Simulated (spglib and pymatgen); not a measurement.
Simulated powder pattern, Cu Kα, λ = 1.54184 Å (kinematic, ideal powder, no thermal factors, no anomalous dispersion; the 14 strongest lines at most, above 1 %, up to 2θ = 90°):

```json
[
 {"2θ (°)": "17.46", "I/Imax (%)": "22"},
 {"2θ (°)": "20.19", "I/Imax (%)": "14"},
 {"2θ (°)": "28.70", "I/Imax (%)": "100"},
 {"2θ (°)": "33.79", "I/Imax (%)": "10"},
 {"2θ (°)": "35.34", "I/Imax (%)": "28"},
 {"2θ (°)": "41.04", "I/Imax (%)": "41"},
 {"2θ (°)": "46.14", "I/Imax (%)": "7.4"},
 {"2θ (°)": "50.84", "I/Imax (%)": "41"},
 {"2θ (°)": "54.17", "I/Imax (%)": "4.3"},
 {"2θ (°)": "59.43", "I/Imax (%)": "25"},
 {"2θ (°)": "67.31", "I/Imax (%)": "18"},
 {"2θ (°)": "71.08", "I/Imax (%)": "8.5"},
 {"2θ (°)": "74.76", "I/Imax (%)": "8.1"},
 {"2θ (°)": "81.95", "I/Imax (%)": "22"}
]
```

Question: Which structure gives this pattern?
A) CsLiMoO4, F-43m (No. 216), a = b = c = 8.3921 Å, α = β = γ = 90.00°
B) Cs2LiMoF6, Fm-3m (No. 225), a = b = c = 8.7980 Å, α = β = γ = 90.00°
C) CsRb2MoF6, Fm-3m (No. 225), a = b = c = 9.7338 Å, α = β = γ = 90.00°
D) Rb2LiMoF6, Fm-3m (No. 225), a = b = c = 8.5015 Å, α = β = γ = 90.00°

Answer: B, Cs2LiMoF6, Fm-3m (No. 225), a = b = c = 8.7980 Å, α = β = γ = 90.00°

Other candidates: Rb2LiMoF6, DFT-relaxed, Materials Project mp-1110654; CsLiMoO4, DFT-relaxed, Materials Project mp-551629; CsRb2MoF6, DFT-relaxed, Materials Project mp-1111457.

Structure: Materials Project mp-1110974, relaxed with DFT. Analysis: spglib and pymatgen, 0.01 Å.
